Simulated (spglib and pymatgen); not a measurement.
Simulated powder pattern, Fe Kα, λ = 1.93735 Å (kinematic, ideal powder, no thermal factors, no anomalous dispersion; the 14 strongest lines at most, above 1 %, up to 2θ = 90°):

```csv
2θ (°),I/Imax (%)
24.30,2.2
34.29,94
45.83,3.2
49.54,48
49.80,28
52.55,100
66.83,28
72.25,1.1
72.87,14
77.31,22
87.56,21
87.76,24
```

Task: Which structure gives this pattern?
A. GdErCo4, F-43m (No. 216), a = b = c = 7.1521 Å, α = β = γ = 90.00°
B. ErCoC, P4₂/mmc (No. 131), a = b = 3.6086 Å, c = 6.7534 Å, α = β = γ = 90.00°
C. ErB2Ir3, P6/mmm (No. 191), a = b = 5.4160 Å, c = 3.1462 Å, α = β = 90.00°, γ = 120.00°
D. Er(CoB)2, I4/mmm (No. 139), a = b = 3.5182 Å, c = 9.2034 Å, α = β = γ = 90.00°

Result: D, Er(CoB)2, I4/mmm (No. 139), a = b = 3.5182 Å, c = 9.2034 Å, α = β = γ = 90.00°

Other candidates: ErCoC, DFT-relaxed, Materials Project mp-8475; GdErCo4, DFT-relaxed, Materials Project mp-1224689; ErB2Ir3, DFT-relaxed, Materials Project mp-5197.

Coordinates from mp-568509 of the Materials Project (computed, not measured). (spglib and pymatgen; tolerance 0.01 Å.)
